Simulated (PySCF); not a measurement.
PySCF job for Na3, SMILES [Na][Na][Na] (connectivity only; charge and spin as stated), neutral, multiplicity 2, B3LYP/def2-TZVPD. Geometry optimised at B3LYP-D3(BJ)/def2-TZVP.

```python
import numpy as np
from pyscf import gto, scf, dft, lo
from pyscf.data import radii
from pyscf.prop.polarizability import uks as pol

mol = gto.M(
    atom='''
    Na    0.00000000   -2.23410450    0.77172406
    Na    0.00000000    2.23410449    0.77172406
    Na    0.00000000    0.00000000   -1.54344812
    ''',
    basis='def2-TZVPD',
    charge=0,
    spin=1,
    max_memory=1600,
    verbose=4,
)
mf = dft.UKS(mol, xc='b3lyp').density_fit(auxbasis='def2-universal-jkfit')
mf.grids.level = 3
mf.conv_tol = 1e-10
mf.max_cycle = 100
mf.kernel()
fine, coarse = mf.grids, dft.Grids(mol).set(level=1).build(with_non0tab=True)
for _ in range(3):  # follow internal instabilities
    mf.grids = coarse
    mo, _, stable, _ = mf.stability(return_status=True, nroots=4)
    mf.grids = fine
    if stable:
        break
    mf.kernel(mf.make_rdm1(mo, mf.mo_occ))
mf.analyze()

# [left out here: the lines that compute and print the populations, bond orders and multipoles]
```

It prints:

```
PySCF version 2.14.0

[INPUT] verbose = 4
[INPUT] num. atoms = 3
[INPUT] num. electrons = 33
[INPUT] charge = 0
[INPUT] spin (= nelec alpha-beta = 2S) = 1
[INPUT] symmetry False subgroup None
[INPUT] Mole.unit = angstrom
[INPUT] Symbol           X                Y                Z      unit          X                Y                Z       unit  Magmom
[INPUT]  1 Na     0.000000000000  -2.234104500000   0.771724060000 AA    0.000000000000  -4.221845638658   1.458347117137 Bohr   0.0
[INPUT]  2 Na     0.000000000000   2.234104490000   0.771724060000 AA    0.000000000000   4.221845619761   1.458347117137 Bohr   0.0
[INPUT]  3 Na     0.000000000000   0.000000000000  -1.543448120000 AA    0.000000000000   0.000000000000  -2.916694234275 Bohr   0.0

nuclear repulsion = 54.1336284150323
number of shells = 39
number of NR pGTOs = 168
number of NR cGTOs = 105
basis = def2-TZVPD
ecp = {}


[settings echo left out]
init E= -486.894194716425
  alpha nocc = 17  HOMO = -0.0983360220075546  LUMO = -0.0722166738078327
  beta  nocc = 16  HOMO = -0.164372571006471  LUMO = -0.098336022007552

WARN: HOMO -0.0983360220075546 >= LUMO -0.098336022007552

cycle= 1 E= -486.905740542127  delta_E= -0.0115  |g|= 0.104  |ddm|= 0.961
  alpha nocc = 17  HOMO = -0.102916779834969  LUMO = -0.0498989035594546
  beta  nocc = 16  HOMO = -0.133408730903366  LUMO = -0.0645841597223722
  HOMO = -0.102916779835  LUMO = -0.0645841597224  gap/eV = 1.04308
cycle= 2 E= -486.908422569056  delta_E= -0.00268  |g|= 0.0713  |ddm|= 0.194
  alpha nocc = 17  HOMO = -0.106603010862818  LUMO = -0.0533685907661798
  beta  nocc = 16  HOMO = -0.141556895302941  LUMO = -0.0669371535061236
  HOMO = -0.106603010863  LUMO = -0.0669371535061  gap/eV = 1.07936
cycle= 3 E= -486.9100060172  delta_E= -0.00158  |g|= 0.00372  |ddm|= 0.0598
  alpha nocc = 17  HOMO = -0.107553666630802  LUMO = -0.0536201999485879
  beta  nocc = 16  HOMO = -0.142663276824335  LUMO = -0.066778220717346
  HOMO = -0.107553666631  LUMO = -0.0667782207173  gap/eV = 1.10956
cycle= 4 E= -486.910048880889  delta_E= -4.29e-05  |g|= 0.00187  |ddm|= 0.0233
  alpha nocc = 17  HOMO = -0.107575158855919  LUMO = -0.0534993116918798
  beta  nocc = 16  HOMO = -0.1426555877142  LUMO = -0.0661901357726382
  HOMO = -0.107575158856  LUMO = -0.0661901357726  gap/eV = 1.12614
cycle= 5 E= -486.910060620645  delta_E= -1.17e-05  |g|= 0.000613  |ddm|= 0.0119
  alpha nocc = 17  HOMO = -0.107662770253243  LUMO = -0.0534810120865989
  beta  nocc = 16  HOMO = -0.142757754367232  LUMO = -0.0659512244930518
  HOMO = -0.107662770253  LUMO = -0.0659512244931  gap/eV = 1.13503
cycle= 6 E= -486.910062865031  delta_E= -2.24e-06  |g|= 0.000229  |ddm|= 0.00652
  alpha nocc = 17  HOMO = -0.107701575424955  LUMO = -0.0535086072073669
  beta  nocc = 16  HOMO = -0.142850597375709  LUMO = -0.0659310617338091
  HOMO = -0.107701575425  LUMO = -0.0659310617338  gap/eV = 1.13663
cycle= 7 E= -486.910063009218  delta_E= -1.44e-07  |g|= 7.59e-05  |ddm|= 0.00157
  alpha nocc = 17  HOMO = -0.107708397910943  LUMO = -0.053503901868865
  beta  nocc = 16  HOMO = -0.142861502031867  LUMO = -0.0659314796085857
  HOMO = -0.107708397911  LUMO = -0.0659314796086  gap/eV = 1.13681
cycle= 8 E= -486.91006302596  delta_E= -1.67e-08  |g|= 1.99e-05  |ddm|= 0.000426
  alpha nocc = 17  HOMO = -0.107710991083018  LUMO = -0.0535035858691666
  beta  nocc = 16  HOMO = -0.142872242891148  LUMO = -0.0659343602536691
  HOMO = -0.107710991083  LUMO = -0.0659343602537  gap/eV = 1.13680
cycle= 9 E= -486.910063028795  delta_E= -2.83e-09  |g|= 4.88e-06  |ddm|= 0.000198
  alpha nocc = 17  HOMO = -0.107710457812856  LUMO = -0.0535023497250906
  beta  nocc = 16  HOMO = -0.142872032601863  LUMO = -0.0659337214307554
  HOMO = -0.107710457813  LUMO = -0.0659337214308  gap/eV = 1.13680
cycle= 10 E= -486.910063029142  delta_E= -3.48e-10  |g|= 2.55e-06  |ddm|= 6.43e-05
  alpha nocc = 17  HOMO = -0.107710913202241  LUMO = -0.0535026857979979
  beta  nocc = 16  HOMO = -0.142873100931411  LUMO = -0.0659339884140513
  HOMO = -0.107710913202  LUMO = -0.0659339884141  gap/eV = 1.13681
cycle= 11 E= -486.910063029213  delta_E= -7.12e-11  |g|= 1.04e-06  |ddm|= 3.49e-05
  alpha nocc = 17  HOMO = -0.107710993828886  LUMO = -0.0535026706419686
  beta  nocc = 16  HOMO = -0.142872896814206  LUMO = -0.06593393685531
  HOMO = -0.107710993829  LUMO = -0.0659339368553  gap/eV = 1.13681
Extra cycle  E= -486.910063029221  delta_E= -7.28e-12  |g|= 7.67e-07  |ddm|= 1.06e-05
converged SCF energy = -486.910063029221  <S^2> = 0.76707948  2S+1 = 2.0170072
tot grids = 18336
uhf_internal: lowest eigs of H = [0.04932818 0.078896   0.08321084 0.09064194]
<class 'pyscf.df.df_jk.DFUKS'> wavefunction is stable in the internal stability analysis
**** SCF Summaries ****
Total Energy =                        -486.910063029220737
Nuclear Repulsion Energy =              54.133628415032277
One-electron Energy =                 -791.988185754059941
Two-electron Energy =                  250.944494309806885
[...]
spin_pop of  1 Na 5s        0.00072
spin_pop of  1 Na 2px      -0.00002
spin_pop of  1 Na 2py      -0.00002
spin_pop of  1 Na 2pz      -0.00003
spin_pop of  1 Na 3px       0.00001
spin_pop of  1 Na 3py      -0.00311
spin_pop of  1 Na 3pz       0.00533
spin_pop of  1 Na 4px       0.00000
spin_pop of  1 Na 4py      -0.00011
spin_pop of  1 Na 4pz       0.00013
spin_pop of  1 Na 5px       0.00001
spin_pop of  1 Na 5py      -0.00077
spin_pop of  1 Na 5pz       0.00090
spin_pop of  1 Na 6px       0.00000
spin_pop of  1 Na 6py      -0.00013
spin_pop of  1 Na 6pz       0.00033
spin_pop of  1 Na 3dxy      0.00000
spin_pop of  1 Na 3dyz      0.00034
spin_pop of  1 Na 3dz^2     0.00044
spin_pop of  1 Na 3dxz     -0.00000
spin_pop of  1 Na 3dx2-y2   -0.00011
spin_pop of  1 Na 4dxy      0.00000
spin_pop of  1 Na 4dyz      0.00001
spin_pop of  1 Na 4dz^2     0.00001
spin_pop of  1 Na 4dxz     -0.00000
spin_pop of  1 Na 4dx2-y2   -0.00000
spin_pop of  1 Na 5dxy     -0.00000
spin_pop of  1 Na 5dyz      0.00000
spin_pop of  1 Na 5dz^2     0.00000
spin_pop of  1 Na 5dxz      0.00000
spin_pop of  1 Na 5dx2-y2    0.00002
spin_pop of  2 Na 1s        0.00000
spin_pop of  2 Na 2s       -0.00002
spin_pop of  2 Na 3s       -0.08624
spin_pop of  2 Na 4s       -0.00031
spin_pop of  2 Na 5s       -0.00016
spin_pop of  2 Na 2px       0.00001
spin_pop of  2 Na 2py       0.00004
spin_pop of  2 Na 2pz       0.00001
spin_pop of  2 Na 3px      -0.00000
spin_pop of  2 Na 3py       0.01091
spin_pop of  2 Na 3pz      -0.00303
spin_pop of  2 Na 4px      -0.00000
spin_pop of  2 Na 4py       0.00028
spin_pop of  2 Na 4pz      -0.00007
spin_pop of  2 Na 5px      -0.00001
spin_pop of  2 Na 5py       0.00128
spin_pop of  2 Na 5pz      -0.00032
spin_pop of  2 Na 6px      -0.00000
spin_pop of  2 Na 6py       0.00001
spin_pop of  2 Na 6pz      -0.00016
spin_pop of  2 Na 3dxy      0.00000
spin_pop of  2 Na 3dyz      0.00048
spin_pop of  2 Na 3dz^2    -0.00067
spin_pop of  2 Na 3dxz      0.00000
spin_pop of  2 Na 3dx2-y2    0.00079
spin_pop of  2 Na 4dxy     -0.00000
spin_pop of  2 Na 4dyz      0.00001
spin_pop of  2 Na 4dz^2    -0.00001
spin_pop of  2 Na 4dxz      0.00000
spin_pop of  2 Na 4dx2-y2    0.00001
spin_pop of  2 Na 5dxy      0.00000
spin_pop of  2 Na 5dyz      0.00018
spin_pop of  2 Na 5dz^2    -0.00004
spin_pop of  2 Na 5dxz      0.00000
spin_pop of  2 Na 5dx2-y2    0.00004
 ** Mulliken Spin Density (per atom)  **
spin density of  0 Na =      0.53850
spin density of  1 Na =      0.53850
spin density of  2 Na =     -0.07699
 ** Mulliken pop alpha/beta on meta-lowdin orthogonal AOs **
 ** Mulliken pop       alpha | beta **
pop of  0 Na 1s        0.99999 | 0.99999
pop of  0 Na 2s        0.99991 | 0.99979
pop of  0 Na 3s        0.78166 | 0.24764
pop of  0 Na 4s        0.00099 | 0.00059
pop of  0 Na 5s        0.00198 | 0.00126
pop of  0 Na 2px       0.99980 | 0.99982
pop of  0 Na 2py       0.99980 | 0.99982
pop of  0 Na 2pz       0.99978 | 0.99981
pop of  0 Na 3px       0.00007 | 0.00006
pop of  0 Na 3py       0.00104 | 0.00415
pop of  0 Na 3pz       0.00538 | 0.00005
pop of  0 Na 4px       0.00001 | 0.00001
pop of  0 Na 4py       0.00012 | 0.00024
pop of  0 Na 4pz       0.00020 | 0.00007
pop of  0 Na 5px       0.00011 | 0.00010
pop of  0 Na 5py       0.00060 | 0.00137
pop of  0 Na 5pz       0.00133 | 0.00043
pop of  0 Na 6px       0.00001 | 0.00001
pop of  0 Na 6py       0.00030 | 0.00042
pop of  0 Na 6pz       0.00039 | 0.00006
pop of  0 Na 3dxy      0.00000 | 0.00000
pop of  0 Na 3dyz      0.00049 | 0.00015
pop of  0 Na 3dz^2     0.00052 | 0.00008
pop of  0 Na 3dxz      0.00000 | 0.00000
pop of  0 Na 3dx2-y2    0.00032 | 0.00043
pop of  0 Na 4dxy      0.00000 | 0.00000
pop of  0 Na 4dyz      0.00002 | 0.00001
pop of  0 Na 4dz^2     0.00001 | 0.00000
pop of  0 Na 4dxz      0.00000 | 0.00000
pop of  0 Na 4dx2-y2    0.00000 | 0.00001
pop of  0 Na 5dxy      0.00000 | 0.00000
pop of  0 Na 5dyz      0.00001 | 0.00000
pop of  0 Na 5dz^2     0.00002 | 0.00002
pop of  0 Na 5dxz      0.00000 | 0.00000
pop of  0 Na 5dx2-y2    0.00005 | 0.00003
pop of  1 Na 1s        0.99999 | 0.99999
pop of  1 Na 2s        0.99991 | 0.99979
pop of  1 Na 3s        0.78166 | 0.24764
pop of  1 Na 4s        0.00099 | 0.00059
pop of  1 Na 5s        0.00198 | 0.00126
pop of  1 Na 2px       0.99980 | 0.99982
pop of  1 Na 2py       0.99980 | 0.99982
pop of  1 Na 2pz       0.99978 | 0.99981
pop of  1 Na 3px       0.00007 | 0.00006
pop of  1 Na 3py       0.00104 | 0.00415
pop of  1 Na 3pz       0.00538 | 0.00005
pop of  1 Na 4px       0.00001 | 0.00001
pop of  1 Na 4py       0.00012 | 0.00024
pop of  1 Na 4pz       0.00020 | 0.00007
pop of  1 Na 5px       0.00011 | 0.00010
pop of  1 Na 5py       0.00060 | 0.00137
pop of  1 Na 5pz       0.00133 | 0.00043
pop of  1 Na 6px       0.00001 | 0.00001
pop of  1 Na 6py       0.00030 | 0.00042
pop of  1 Na 6pz       0.00039 | 0.00006
pop of  1 Na 3dxy      0.00000 | 0.00000
pop of  1 Na 3dyz      0.00049 | 0.00015
pop of  1 Na 3dz^2     0.00052 | 0.00008
pop of  1 Na 3dxz      0.00000 | 0.00000
pop of  1 Na 3dx2-y2    0.00032 | 0.00043
pop of  1 Na 4dxy      0.00000 | 0.00000
pop of  1 Na 4dyz      0.00002 | 0.00001
pop of  1 Na 4dz^2     0.00001 | 0.00000
pop of  1 Na 4dxz      0.00000 | 0.00000
pop of  1 Na 4dx2-y2    0.00000 | 0.00001
pop of  1 Na 5dxy      0.00000 | 0.00000
pop of  1 Na 5dyz      0.00001 | 0.00000
pop of  1 Na 5dz^2     0.00002 | 0.00002
pop of  1 Na 5dxz      0.00000 | 0.00000
pop of  1 Na 5dx2-y2    0.00005 | 0.00003
pop of  2 Na 1s        0.99999 | 0.99999
pop of  2 Na 2s        0.99984 | 0.99986
pop of  2 Na 3s        0.38921 | 0.47545
pop of  2 Na 4s        0.00103 | 0.00134
pop of  2 Na 5s        0.00224 | 0.00241
pop of  2 Na 2px       0.99982 | 0.99981
pop of  2 Na 2py       0.99982 | 0.99979
pop of  2 Na 2pz       0.99980 | 0.99979
pop of  2 Na 3px       0.00006 | 0.00006
pop of  2 Na 3py       0.01096 | 0.00005
pop of  2 Na 3pz       0.00192 | 0.00494
pop of  2 Na 4px       0.00001 | 0.00001
pop of  2 Na 4py       0.00030 | 0.00002
pop of  2 Na 4pz       0.00024 | 0.00031
pop of  2 Na 5px       0.00010 | 0.00010
pop of  2 Na 5py       0.00139 | 0.00011
pop of  2 Na 5pz       0.00144 | 0.00176
pop of  2 Na 6px       0.00001 | 0.00001
pop of  2 Na 6py       0.00002 | 0.00001
pop of  2 Na 6pz       0.00034 | 0.00050
pop of  2 Na 3dxy      0.00000 | 0.00000
pop of  2 Na 3dyz      0.00050 | 0.00002
pop of  2 Na 3dz^2     0.00003 | 0.00070
pop of  2 Na 3dxz      0.00000 | 0.00000
pop of  2 Na 3dx2-y2    0.00086 | 0.00007
pop of  2 Na 4dxy      0.00000 | 0.00000
pop of  2 Na 4dyz      0.00001 | 0.00000
pop of  2 Na 4dz^2     0.00001 | 0.00001
pop of  2 Na 4dxz      0.00000 | 0.00000
pop of  2 Na 4dx2-y2    0.00001 | 0.00000
pop of  2 Na 5dxy      0.00000 | 0.00000
pop of  2 Na 5dyz      0.00018 | 0.00000
pop of  2 Na 5dz^2     0.00000 | 0.00004
pop of  2 Na 5dxz      0.00000 | 0.00000
pop of  2 Na 5dx2-y2    0.00004 | 0.00000
In total            17.00000 | 16.00000
 [note: PySCF takes these on meta-Lowdin orbitals]
 ** Mulliken atomic charges   ( Nelec_alpha | Nelec_beta ) **
charge of  0Na =     -0.05133  (     5.79491      5.25642 )
charge of  1Na =     -0.05133  (     5.79491      5.25642 )
charge of  2Na =      0.10266  (     5.41018      5.48717 )
Dipole moment(X, Y, Z, Debye):  0.00000,  0.00000,  0.05967
Mulliken charges [-0.0527 -0.0527  0.1053] spin [0.4983 0.4983 0.0034]
lowdin charges [ 0.0376  0.0376 -0.0751] spin [0.3557 0.3557 0.2885]
meta_lowdin charges [-0.0513 -0.0513  0.1027] spin [ 0.5385  0.5385 -0.077 ]
bond order Na1-Na2: Mayer 0.279, Wiberg (Lowdin) 0.472
bond order Na1-Na3: Mayer 0.569, Wiberg (Lowdin) 0.728
bond order Na2-Na3: Mayer 0.569, Wiberg (Lowdin) 0.728
dipole / D [0.     0.     0.0597] traceless quadrupole (Buckingham) / D A [[-3.587  -0.      0.    ]
 [-0.     -5.9077  0.    ]
 [ 0.      0.      9.4947]]
ESP charges [-0.0089 -0.0089  0.0178]
Isotropic polarizability 392.765667177
Polarizability anisotropy 322.483622303
```

The run converged.

Cost: about 25 core-seconds (a rough figure).
